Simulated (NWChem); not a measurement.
System meant: CH₅IOSi; SMILES CO[SiH2]I

Input file for NWChem:

```
start job
memory heap 200 mb stack 900 mb global 1100 mb
geometry units angstroms noautoz
  Si     1.007339    -1.061491     0.039667
  I     -0.017367     1.174248     0.002116
  O     -0.060197    -2.211441    -0.466452
  C     -1.280992    -2.540822     0.144122
  H      2.139554    -1.075180    -0.916085
  H      1.437948    -1.294965     1.448558
  H     -1.147967    -2.829416     1.202341
  H     -1.718672    -3.394141    -0.393933
  H     -1.994168    -1.699207     0.100227
end
basis spherical
  * library def2-svp
end
dft
  xc xpbe96 cpbe96
  iterations 150
  mulliken
end
task dft energy
```

End of the output:

```
             Grid Information
             ----------------
          Grid used for XC integration:  medium
          Radial quadrature: Mura-Knowles
          Angular quadrature: Lebedev.
          Tag              B.-S. Rad. Rad. Pts. Rad. Cut. Ang. Pts.
          ---              ---------- --------- --------- ---------
          Si                  1.10       88          10.0       590
          I                   1.40      123          12.0       590
          O                   0.60       49          10.0       434
          C                   0.70       49          11.0       434
          H                   0.35       45          12.0       434
          Grid pruning is: on
          Number of quadrature shells:   534
          Spatial weights used:  Erf1

          Convergence Information
          -----------------------
          Convergence aids based upon iterative change in
          total energy or number of iterations.
          Levelshifting, if invoked, occurs when the
          HOMO/LUMO gap drops below (HL_TOL):  1.00D-02
          DIIS, if invoked, will attempt to extrapolate
          using up to (NFOCK): 10 stored Fock matrices.

                    Damping( 0%)  Levelshifting(0.5)       DIIS
                  --------------- ------------------- ---------------
          dE  on:    start            ASAP                start
          dE off:    2 iters        150 iters           150 iters

      Screening Tolerance Information
      -------------------------------
          Density screening/tol_rho:  1.00D-10
          AO Gaussian exp screening on grid/accAOfunc:  14
          CD Gaussian exp screening on grid/accCDfunc:  20
          XC Gaussian exp screening on grid/accXCfunc:  20
          Schwarz screening/accCoul:  1.00D-08

      Superposition of Atomic Density Guess
      -------------------------------------

      charge =      53.0 I (Iodine)

      symmetry species            s     p     d     f
      number of basis functions =10     7     6
      number of cont. functions = 4     4     2
      number of closed shells   = 5     3     2
      number of open shells     = 0     1     0
      open shell occupation     = 0     5     0
 ------------------------------------------------------------------------
 atomscf:atomd: error in atom scf                   0
 ------------------------------------------------------------------------
 ------------------------------------------------------------------------
  current input line :
    22: task dft energy
 ------------------------------------------------------------------------
 ------------------------------------------------------------------------
 This error has not yet been assigned to a category
 ------------------------------------------------------------------------
 For more information see the NWChem manual at https://nwchemgit.github.io

0:atomscf:atomd: error in atom scf:Received an Error in Communication
```

Question: Find the fault in this run and fix the input.

Answer: The program stopped with an error. Cause: the def2 basis of a heavy element holds valence functions alone and wants its effective core potential (without it all electrons must fit into that basis). This input runs:
```
start job
memory heap 200 mb stack 900 mb global 1100 mb
geometry units angstroms noautoz
  Si     1.007339    -1.061491     0.039667
  I     -0.017367     1.174248     0.002116
  O     -0.060197    -2.211441    -0.466452
  C     -1.280992    -2.540822     0.144122
  H      2.139554    -1.075180    -0.916085
  H      1.437948    -1.294965     1.448558
  H     -1.147967    -2.829416     1.202341
  H     -1.718672    -3.394141    -0.393933
  H     -1.994168    -1.699207     0.100227
end
basis spherical
  * library def2-svp
end
ecp
  I library def2-ecp
end
dft
  xc xpbe96 cpbe96
  iterations 150
  mulliken
end
task dft energy
```
It converges to -703.10586 Ha (PBE/def2-SVP with def2 effective core potentials on I).
